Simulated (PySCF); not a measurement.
SMILES c1(cccs1)/C=C\B(O)O (C6H7BO2S) (GFN2-xTB optimised geometry):

```
17

O      3.759    -0.288     0.000
B      2.390    -0.288     0.000
O      1.783    -1.494     0.000
C      1.587     1.055     0.000
C      0.266     1.306    -0.002
C     -0.862     0.424    -0.004
C     -2.166     0.870    -0.006
C     -3.117    -0.161    -0.007
C     -2.533    -1.391    -0.007
S     -0.818    -1.312    -0.004
H      4.180     0.569     0.000
H      2.390    -2.236     0.000
H      2.212     1.945     0.001
H     -0.048     2.347    -0.002
H     -2.423     1.915    -0.006
H     -4.180     0.002    -0.009
H     -3.018    -2.347    -0.007
```

Computed with CAM-B3LYP/def2-SVP (PySCF).

Task: What are the frontier orbital energies and the dipole moment?

Result: HOMO-2 -9.85 eV, HOMO-1 -8.20 eV, HOMO -7.21 eV, LUMO -0.20 eV, LUMO+1 2.18 eV; dipole moment 0.95 D.

On the same geometry PBE/def2-SVP in PySCF gives HOMO-2 -7.23 eV, HOMO-1 -5.97 eV, HOMO -5.17 eV, LUMO -2.04 eV, LUMO+1 -0.06 eV; dipole moment 0.83 D.

Meta-Löwdin charges at CAM-B3LYP/def2-SVP: O1 -0.50, B2 0.40, O3 -0.48, C4 -0.26, C5 -0.04, C6 -0.12, C7 -0.12, C8 -0.14, C9 -0.23, S10 0.30, H11 0.33, H12 0.33, H13 0.09, H14 0.10, H15 0.11, H16 0.11, H17 0.12.
